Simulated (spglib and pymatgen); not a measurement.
Gd2Te3 in Pnma

```cif
data_Gd8Te12
_chemical_formula_sum 'Gd8 Te12'
_space_group_name_H-M_alt 'Pnma'
_space_group_IT_number 62
_space_group_name_Hall '-P 2ac 2n'
_cell_length_a 12.07197
_cell_length_b 4.34185
_cell_length_c 11.94597
_cell_angle_alpha 90.000
_cell_angle_beta 90.000
_cell_angle_gamma 90.000
loop_
_atom_site_label
_atom_site_type_symbol
_atom_site_symmetry_multiplicity
_atom_site_Wyckoff_symbol
_atom_site_fract_x
_atom_site_fract_y
_atom_site_fract_z
_atom_site_occupancy
Gd1 Gd 4 c 0.48416 0.25000 0.18790 1
Gd2 Gd 4 c 0.30511 0.25000 0.49911 1
Te1 Te 4 c 0.04377 0.25000 0.87545 1
Te2 Te 4 c 0.11829 0.75000 0.44352 1
Te3 Te 4 c 0.22398 0.25000 0.19467 1
```

Q: Do the factor-group analysis of the Γ-point phonons.

A: Point group mmm, 20 atoms in the primitive cell, 60 modes. Γ = 10Ag + 5B1g + 10B2g + 5B3g + 5Au + 10B1u + 5B2u + 10B3u. Acoustic: B1u + B2u + B3u. IR active: 9B1u + 4B2u + 9B3u. Raman active: 10Ag + 5B1g + 10B2g + 5B3g. Silent: 5Au. (Labels as in phonopy's character tables, standard setting.)

Coordinates from mp-1105966 of the Materials Project (computed, not measured). By spglib and pymatgen, symprec 0.01 Å.
